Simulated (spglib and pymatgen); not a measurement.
```cif
data_Cs4Ni6S8
_chemical_formula_sum 'Cs4 Ni6 S8'
_space_group_name_H-M_alt 'P63/mmc'
_space_group_IT_number 194
_space_group_name_Hall '-P 6c 2c'
_cell_length_a 5.84909
_cell_length_b 5.84909
_cell_length_c 15.21694
_cell_angle_alpha 90.000
_cell_angle_beta 90.000
_cell_angle_gamma 120.000
loop_
_atom_site_label
_atom_site_type_symbol
_atom_site_symmetry_multiplicity
_atom_site_Wyckoff_symbol
_atom_site_fract_x
_atom_site_fract_y
_atom_site_fract_z
_atom_site_occupancy
Cs1 Cs 4 f 0.66667 0.33333 0.08915 1
Ni1 Ni 6 h 0.16643 0.33286 0.25000 1
S1 S 4 f 0.33333 0.66667 0.15671 1
S2 S 4 e 0.00000 0.00000 0.15689 1
```

**Question.** Do the factor-group analysis of the Γ-point phonons.

**Answer.** Point group 6/mmm, 18 atoms in the primitive cell, 54 modes. Γ = 4A1g + A2g + 4B1g + 4E1g + 5E2g + 4A2u + B1u + 4B2u + 5E1u + 4E2u. Acoustic: A2u + E1u. IR active: 3A2u + 4E1u. Raman active: 4A1g + 4E1g + 5E2g. Silent: A2g + 4B1g + B1u + 4B2u + 4E2u. (Labels as in phonopy's character tables, standard setting.)

Structure: Materials Project mp-28486, relaxed with DFT. By spglib and pymatgen, symprec 0.01 Å.
